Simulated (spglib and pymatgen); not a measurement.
This cell was written in a non-standard basis with a shifted origin.

```cif
data_Co2Ni2O12Sm4
_chemical_formula_sum 'Co2 Ni2 O12 Sm4'
_space_group_name_H-M_alt 'P 1'
_space_group_IT_number 1
_cell_length_a 5.34635
_cell_length_b 13.11392
_cell_length_c 9.51693
_cell_angle_alpha 117.882
_cell_angle_beta 90.407
_cell_angle_gamma 144.117
loop_
_space_group_symop_operation_xyz
  'x, y, z'
loop_
_atom_site_label
_atom_site_type_symbol
_atom_site_fract_x
_atom_site_fract_y
_atom_site_fract_z
_atom_site_occupancy
Co1 Co 0.95302 0.19888 0.23103 1
Co2 Co 0.45302 0.19888 0.73103 1
Ni1 Ni 0.45302 0.69888 0.73103 1
Ni2 Ni 0.95302 0.69888 0.23103 1
O1 O 0.49111 0.42131 0.20443 1
O2 O 0.53016 0.34495 0.42364 1
O3 O 0.37588 0.05281 0.03842 1
O4 O 0.80853 0.92325 0.70443 1
O5 O 0.41493 0.97645 0.25763 1
O6 O 0.75805 0.95130 0.43352 1
O7 O 0.09751 0.47451 0.75763 1
O8 O 0.64632 0.43803 0.92364 1
O9 O 0.14799 0.44646 0.02854 1
O10 O 0.44809 0.54632 0.52854 1
O11 O 0.45795 0.85144 0.93352 1
O12 O 0.25972 0.95973 0.53842 1
Sm1 Sm 0.80373 0.88177 0.16567 1
Sm2 Sm 0.56517 0.01249 0.79639 1
Sm3 Sm 0.10231 0.51599 0.29639 1
Sm4 Sm 0.34087 0.38527 0.66567 1
```

### Question
What is the symmetry of this crystal? Give space group, standard cell and sites.

### Answer
Monoclinic, point group 2/m, Pearson symbol mP20; the primitive cell holds 20 atoms. Sites, in one of the equivalent choices of origin:

Space group P2₁/c (No. 14); a = 5.346 Å, b = 5.611 Å, c = 9.325 Å, α = 90.00°, β = 124.48°, γ = 90.00°

```json
[
 {"atom": "Sm", "site": "4e", "symmetry": "1", "x": "0.2668", "y": "0.0654", "z": "0.2518"},
 {"atom": "Co", "site": "2b", "symmetry": "-1", "x": "0.5000", "y": "0.5000", "z": "0.5000"},
 {"atom": "Ni", "site": "2c", "symmetry": "-1", "x": "0.0000", "y": "0.0000", "z": "0.5000"},
 {"atom": "O", "site": "4e", "symmetry": "1", "x": "0.1577", "y": "0.4734", "z": "0.2510"},
 {"atom": "O", "site": "4e", "symmetry": "1", "x": "0.2615", "y": "0.8074", "z": "0.0465"},
 {"atom": "O", "site": "4e", "symmetry": "1", "x": "0.3501", "y": "0.2975", "z": "0.0499"}
]
```

Structure: Materials Project mp-1219319, relaxed with DFT. Worked out with spglib and pymatgen to 0.01 Å.
